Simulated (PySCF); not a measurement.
Gas-phase reaction: 2 SiH + 3 H → Si2H5

Computed with PySCF and rigid-rotor harmonic-oscillator thermochemistry at 1 bar. † marks an energy on the PBE0/def2-TZVP geometry and frequencies; other levels use their own. CCSD(T) freezes the core. 6-31G* has spherical d functions here. Open shells (unrestricted): SiH (multiplicity 2), H (multiplicity 2), Si2H5 (multiplicity 2). Spin-orbit splitting is ignored; it lowers the true energy and changes the entropy of SiH. B3LYP is the form with VWN-RPA correlation. Si2H5: computed as isolated molecules; such fragments, hydroxides, amides, oligomers or adducts are transient or little studied in the gas. CCSD(T) isn't extrapolated to the basis-set limit. Warning, large T1 diagnostic: SiH (CCSD(T)/def2-TZVPP†).

```json
[
 {"level": "B3LYP/def2-TZVP†", "ΔH°(298 K), kJ": "-1150"},
 {"level": "CCSD(T)/def2-TZVPP†", "ΔH°(298 K), kJ": "-1149"},
 {"level": "HF/6-31G*", "ΔH°(298 K), kJ": "…"},
 {"level": "HF/def2-TZVP†", "ΔH°(298 K), kJ": "…"},
 {"level": "M06-2X/def2-TZVP†", "ΔH°(298 K), kJ": "-1157"},
 {"level": "PBE/def2-SVP", "ΔH°(298 K), kJ": "…"},
 {"level": "PBE/def2-TZVP†", "ΔH°(298 K), kJ": "-1150"},
 {"level": "r2SCAN/def2-TZVP†", "ΔH°(298 K), kJ": "-1195"},
 {"level": "LDA/def2-TZVP†", "ΔH°(298 K), kJ": "-1287"},
 {"level": "ωB97M-V/def2-TZVP†", "ΔH°(298 K), kJ": "…"}
]
```

Task: Some entries are withheld; supply them.

Result: 
- HF/6-31G*, ΔH°(298 K), kJ: -922
- HF/def2-TZVP†, ΔH°(298 K), kJ: -940
- PBE/def2-SVP, ΔH°(298 K), kJ: -1150
- ωB97M-V/def2-TZVP†, ΔH°(298 K), kJ: -1160
